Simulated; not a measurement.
Worked example: self-consistent single point of Ca3Zr (P1, 4 atoms in the cell) in the unnamed code.

Computed with PBE (plane waves, PAW; the unnamed code).

```
Ca3Zr
1.0
   -2.51356     2.51356     5.59880
    2.51356    -2.51356     5.59880
    2.51356     2.51356    -5.59880
Ca Zr
3 1
Direct
  0.51410   0.50084   0.00886
  0.73800   0.24891   0.48288
  0.24895   0.75511   0.51004
  0.99894   0.99514   0.99822
```

Reference input (self-consistent single point, DFT, PBE, plane waves, default PAW files): kpoints.mp_grid.grid = 6 6 8; kpoints.mp_grid.shift = 0.5 0.5 0.5; hamiltonian.xc = pbe; hamiltonian.pseudopotentials = {kind: paw} (the program's default PAW files); scf.occupations.method = cold; scf.occupations.width = 0.05 eV. This run's input differs from it in these lines:

Input for the unnamed code:
```diff
@@ -16,3 +16,3 @@
 scf:
-  occupations: { method: cold, width: 0.05 eV }
+  occupations: { method: cold, width: 0.15 eV }
 output:
```

Output, abridged:

```
SCF iter   1: F=—  HF=-9632.605092 eV  |F-HF|=—  |Δ(HF+E_count)|=         —  Δρ=2.89e-3  dr2=1.59e-2  ethr=1.77e-3  ⟨swp⟩=6.5  Hψ=18713  notcnv=0
all-band conjugate gradients solve this SCF's bands
preconditioner: auto → Kerker (q_TF=auto, 2.228 Å⁻¹)
SCF iter   2: F=—  HF=-9632.605156 eV  |F-HF|=—  |Δ(HF+E_count)|=   6.39e-5  S|Δr|=    0.00e0  Δρ=1.35e-3  dr2=3.27e-3  ethr=3.80e-5  ⟨swp⟩=1.9  Hψ=5129  notcnv=0
   [... lines left out ...]
SCF iter   5: F=—  HF=-9632.605213 eV  |F-HF|=—  |Δ(HF+E_count)|=   1.48e-4  S|Δr|=    0.00e0  Δρ=3.61e-5  dr2=1.94e-6  ethr=1.50e-7  ⟨swp⟩=2.0  Hψ=6194  notcnv=0
SCF iter   6: F=—  HF=-9632.605213 eV  |F-HF|=—  |Δ(HF+E_count)|=   6.73e-7  S|Δr|=    0.00e0  Δρ=8.42e-6  dr2=1.29e-7  ethr=4.61e-9  ⟨swp⟩=2.0  Hψ=4557  notcnv=0
SCF iter   7: F=-9632.605213 eV  HF=-9632.605213 eV  |F-HF|=1.63e-9  |Δ(HF+E_count)|=  7.35e-10  S|Δr|=    0.00e0  Δρ=2.60e-6  dr2=1.04e-8  ethr=2.38e-10  ⟨swp⟩=5.0  Hψ=15067  notcnv=0
SCF 1 converged in 7 iterations: F = -9632.605213 eV  dr2 = 1.04e-8
Stability not checked (fill_not_monotonic)
Free energy (F): -9632.605213 eV
Internal energy: -9632.577910 eV  (E = F + TS)
E sigma→0 (E₀):  -9632.596112 eV
Entropy (-TS):   -0.027304 eV (-6.826 meV/atom)
Fermi energy:    6.647252 eV
--- Forces (eV/Å), atoms counted from 1 ---
  atom   1  Ca     0.01687942    -0.18807258    -0.09514211
  atom   2  Ca     0.10998213     0.25793180    -0.01570554
  atom   3  Ca    -0.16105734    -0.12388480     0.09112902
  atom   4  Zr     0.03419452     0.05402950     0.01971739
--- Stress (GPa, compression-positive) ---
       -0.446652       0.022735       0.086919
        0.022735      -0.408688      -0.118319
        0.086919      -0.118318      -1.693298
  P = ⅓ Tr σ = -0.8495 GPa (-8.495 kbar)
  The stress holds the Pulay correction. Without it, at fixed plane waves, as pw.x and ABINIT print it: P = -0.8565 GPa
```

The run converged in 7 iterations. Against the reference run the free energy goes down by 1.3 meV/atom, the pressure moves little (-0.92 to -0.85 GPa) and the largest force hardly changes (0.277 to 0.281 eV/Å).

The starting cell was generated: these elements placed on a structure prototype, without a prior relaxation; it need not be a known phase or ordering of this composition. Its atoms were displaced at random. The unnamed code's pressure includes its estimate of the finite-basis (Pulay) stress.

Cost on one core of a shared machine: roughly 30 s.
